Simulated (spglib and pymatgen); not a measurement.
Simulated powder pattern, Fe Kα, λ = 1.93735 Å (kinematic, ideal powder, no thermal factors, no anomalous dispersion; the 14 strongest lines at most, above 1 %, up to 2θ = 90°):

```
2θ (°)  I/Imax (%)
------  ----------
26.75           12
26.81          5.7
38.07           25
38.23          100
38.30           25
55.11           30
55.26           15
68.91           19
69.08          9.6
69.20           20
69.22          9.8
81.44          4.6
81.84           19
82.00          4.9
```

Task: Which structure gives this pattern?
A) Sr2TmNbO6, Pnn2 (No. 34), a = 5.9395 Å, b = 8.3554 Å, c = 5.9063 Å, α = β = γ = 90.00°
B) Sr2NbFeO6, Fm-3m (No. 225), a = b = c = 8.0470 Å, α = β = γ = 90.00°
C) Sr2NbInO6, P2₁/c (No. 14), a = 5.7972 Å, b = 5.8514 Å, c = 10.0474 Å, α = γ = 90.00°, β = 125.17°
D) Sr2LuNbO6, P2₁/c (No. 14), a = 5.8540 Å, b = 5.8525 Å, c = 10.1307 Å, α = γ = 90.00°, β = 125.15°

Result: A, Sr2TmNbO6, Pnn2 (No. 34), a = 5.9395 Å, b = 8.3554 Å, c = 5.9063 Å, α = β = γ = 90.00°

Other candidates: Sr2NbInO6, DFT-relaxed, Materials Project mp-20222; Sr2LuNbO6, DFT-relaxed, Materials Project mp-1188959; Sr2NbFeO6, DFT-relaxed, Materials Project mp-1218741.

Structure: Materials Project mp-557387, relaxed with DFT. By spglib and pymatgen, symprec 0.01 Å.
